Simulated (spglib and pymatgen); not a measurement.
Simulated powder pattern, Cu Kα1, λ = 1.54056 Å (kinematic, ideal powder, no thermal factors, no anomalous dispersion; the 14 strongest lines at most, above 1 %, up to 2θ = 90°):

| 2θ (°) | I/Imax (%) |
|---|---|
| 4.30 | 21 |
| 28.16 | 29 |
| 32.93 | 100 |
| 35.51 | 43 |
| 39.50 | 15 |
| 45.25 | 21 |
| 49.20 | 34 |
| 60.48 | 15 |
| 62.13 | 7.8 |
| 64.85 | 20 |
| 65.92 | 9.5 |
| 70.62 | 5.6 |
| 81.59 | 12 |
| 83.06 | 6.9 |

Q: To which candidate does the pattern belong?
A) SrCa3(BrN)2, Pm (No. 6), a = 6.5461 Å, b = 3.7782 Å, c = 7.4048 Å, α = γ = 90.00°, β = 107.15°
B) Ca6Br2N3Cl, P-3m1 (No. 164), a = b = 3.7008 Å, c = 20.5145 Å, α = β = 90.00°, γ = 120.00°
C) Sr3Ca(NCl)2, Cm (No. 8), a = 14.2234 Å, b = 3.8509 Å, c = 6.6731 Å, α = γ = 90.00°, β = 98.97°
D) Ba6Br2N3Cl, C2/m (No. 12), a = 19.8655 Å, b = 4.1862 Å, c = 9.2464 Å, α = γ = 90.00°, β = 111.02°

A: B, Ca6Br2N3Cl, P-3m1 (No. 164), a = b = 3.7008 Å, c = 20.5145 Å, α = β = 90.00°, γ = 120.00°

Other candidates: Ba6Br2N3Cl, DFT-relaxed, Materials Project mp-1227976; SrCa3(BrN)2, DFT-relaxed, Materials Project mp-1218377; Sr3Ca(NCl)2, DFT-relaxed, Materials Project mp-1218385.

Coordinates from mp-1227023 of the Materials Project (computed, not measured). Analysis: spglib and pymatgen, 0.01 Å.
